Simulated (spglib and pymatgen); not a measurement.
Total pair distribution g(r) of the ideal crystal, all pairs weighted alike, broadened by a Gaussian of σ = 0.08 Å:

```
r (Å) | g(r)
      1.6 |  0.00
      1.7 | ## 0.16
      1.8 | ############## 1.41
      1.9 | ############################## 3.01
      2.0 | ################# 1.67
      2.1 | ### 0.29
      2.2 | ### 0.28
      2.3 | ########## 1.05
      2.4 | ############ 1.22
      2.5 | ########## 0.99
      2.6 | ############# 1.31
      2.7 | ############### 1.48
      2.8 | ############## 1.39
      2.9 | ############### 1.50
      3.0 | ########## 0.98
      3.1 | ### 0.29
      3.2 | #### 0.41
      3.3 | ########### 1.07
      3.4 | ############ 1.16
      3.5 | ######### 0.94
      3.6 | ######### 0.89
      3.7 | ########## 0.98
      3.8 | ############ 1.24
      3.9 | ########## 0.99
      4.0 | ######## 0.82
      4.1 | ####### 0.70
      4.2 | ####### 0.73
      4.3 | ####### 0.72
      4.4 | ########## 0.98
      4.5 | ############ 1.20
      4.6 | ############# 1.31
      4.7 | ################# 1.75
      4.8 | ################ 1.56
      4.9 | ########## 1.03
      5.0 | ######### 0.91
      5.1 | ########## 1.05
      5.2 | ######### 0.95
      5.3 | ###### 0.62
      5.4 | ##### 0.54
      5.5 | ######## 0.82
      5.6 | ############ 1.21
      5.7 | ############ 1.16
      5.8 | ######## 0.82
      5.9 | ###### 0.64
      6.0 | ######## 0.83
```

### Question
To which candidate does the pair distribution belong?
(A) Y2TiO5, Pnma (No. 62), a = 10.3558 Å, b = 3.6852 Å, c = 11.2496 Å, α = β = γ = 90.00°
(B) Y2SiO5, C2/c (No. 15), a = 14.4352 Å, b = 6.7428 Å, c = 10.4211 Å, α = γ = 90.00°, β = 122.19°
(C) YMn2O5, Pbam (No. 55), a = 7.2472 Å, b = 8.4787 Å, c = 5.6821 Å, α = β = γ = 90.00°
(D) Y6MnBi2, P-62m (No. 189), a = b = 8.2835 Å, c = 4.4433 Å, α = β = 90.00°, γ = 120.00°

### Answer
C, YMn2O5, Pbam (No. 55), a = 7.2472 Å, b = 8.4787 Å, c = 5.6821 Å, α = β = γ = 90.00°

Other candidates: Y2SiO5, DFT-relaxed, Materials Project mp-3520; Y6MnBi2, DFT-relaxed, Materials Project mp-1205904; Y2TiO5, DFT-relaxed, Materials Project mp-17559.

The structure is the DFT-relaxed one (GGA, GGA+U or r2SCAN) of Materials Project entry mp-510598. Worked out with spglib and pymatgen to 0.01 Å.
